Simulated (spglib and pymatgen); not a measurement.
A powder of LiTiTe$_{2}$ is trigonal.

Simulated powder pattern, Cu Kα1, λ = 1.54056 Å (kinematic, ideal powder, no thermal factors, no anomalous dispersion; the 18 strongest lines at most, above 1 %, up to 2θ = 90°):

| 2θ (°) | I/Imax (%) |
|---|---|
| 12.86 | 9.3 |
| 25.68 | 7.0 |
| 25.88 | 17 |
| 28.82 | 100 |
| 36.78 | 35 |
| 45.28 | 27 |
| 47.51 | 26 |
| 52.89 | 14 |
| 53.22 | 5.2 |
| 54.56 | 16 |
| 59.70 | 8.1 |
| 67.72 | 8.7 |
| 72.40 | 12 |
| 73.53 | 13 |
| 74.09 | 5.6 |
| 77.98 | 7.3 |
| 83.63 | 4.5 |
| 85.25 | 9.4 |

Question: What lattice and cell parameters give these lines?

Answer: Centring P, a = b = 4.002 Å, c = 6.879 Å, α = β = 90.00°, γ = 120.00°. Lines: 12.86° (0001), 25.68° (1 0 -1 0), 25.88° (0002), 28.82° (0 1 -1 1)+(1 0 -1 1), 36.78° (0 1 -1 2)+(1 0 -1 2), 45.28° (1 1 -2 0), 47.51° (1 0 -1 3)+(0 1 -1 3), 52.89° (1 1 -2 2), 53.22° (0004), 54.56° (2 0 -2 1)+(0 2 -2 1), 59.70° (2 0 -2 2)+(0 2 -2 2), 67.72° (0 2 -2 3)+(2 0 -2 3), 72.40° (1 1 -2 4), 73.53° (1 2 -3 1)+(2 1 -3 1), 74.09° (1 0 -1 5)+(0 1 -1 5), 77.98° (1 2 -3 2)+(2 1 -3 2), 83.63° (3 0 -3 0), 85.25° (2 1 -3 3)+(1 2 -3 3). The structure behind the pattern has space group P-3m1 (No. 164); the lines alone need not fix it.

Coordinates from mp-10189 of the Materials Project (computed, not measured). By spglib and pymatgen, symprec 0.01 Å.
